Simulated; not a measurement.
# GaP(110) slabs: ionisation potential against thickness (PBEsol, PAW set soft_1)

How thick must GaP(110) slabs be for steady band edges?

All values are computed: unnamed code, PBEsol, plane waves, PAW set soft_1, scalar-relativistic unless marked; slabs or sheets with vacuum, the vacuum level from the planar mean of the electrostatic potential. 1×1 cells on a fixed bulk lattice, relaxed; L is the slab's thickness including one mean plane spacing.

| L (Å) | planes | ionisation potential (eV) | affinity (eV) | gap (eV) |
| --- | --- | --- | --- | --- |
| 10 | 5 | 5.36 | 4.48 | 0.88 |
| 13.8 | 7 | 5.32 | 4.46 | 0.86 |
| 17.8 | 9 | 5.31 | 4.34 | 0.97 |
| 21.6 | ? | ? | ? | ? |
| 29.2 | 15 | 5.30 | 4.32 | 0.98 |

**Fit.** The shown values lie within 0.04 eV of their mean, 5.32 eV, drifting one way as the slab thickens. The mean serves as the estimate. The gap goes from 0.88 to 0.98 eV, so it doesn't close as confined bulk bands would. In the thickest slab the lowest empty level (38 % in the top region, 1 % in the middle) keeps to the faces, so a surface state forms that edge.

**The withheld row.** The prediction is the mean = 5.32 eV. The run gave planes 11, ionisation potential 5.31 eV, affinity 4.34 eV, gap 0.97 eV. The miss in ionisation potential is -0.01 eV, within the scatter of the fitted rows.

Kohn–Sham gaps are too small, so the affinities are too large and the ionisation potentials usually too small; differences between like compounds are more trustworthy than the values.

Measured cost of this study's runs, whether or not they are used above (PBEsol, GaP, cutoff 420 eV), on shared hosts:

| run | atoms | k-mesh | hardware | wall time |
| --- | --- | --- | --- | --- |
| relaxation of atoms | 10 | 6×4×1 | 4 threads of Intel Xeon at 2.50GHz (Skylake/Cascade Lake) | 83 s |
| SCF, states at listed k-points and DOS | 10 | 8×6×1 | 4 threads of Intel Xeon at 2.50GHz (Skylake/Cascade Lake) | 1.8 min |
| relaxation of atoms | 14 | 6×4×1 | 4 threads of Intel Xeon at 2.50GHz (Skylake/Cascade Lake) | 2.1 min |
| SCF, states at listed k-points and DOS | 14 | 8×6×1 | 4 threads of Intel Xeon at 2.50GHz (Skylake/Cascade Lake) | 2.6 min |
| relaxation of atoms | 18 | 6×4×1 | 4 threads of Arm Neoverse V2 | 83 s |
| SCF, states at listed k-points and DOS | 18 | 8×6×1 | 4 threads of Arm Neoverse V2 | 2.6 min |
| relaxation of atoms | 22 | 6×4×1 | 4 threads of Arm Neoverse V1 | 2.6 min |
| SCF, states at listed k-points and DOS | 22 | 8×6×1 | 4 threads of Arm Neoverse V1 | 4.6 min |
| relaxation of atoms | 30 | 6×4×1 | 4 threads of Arm Neoverse V1 | 5.2 min |
| SCF, states at listed k-points and DOS | 30 | 8×6×1 | 4 threads of Arm Neoverse V1 | 9.3 min |
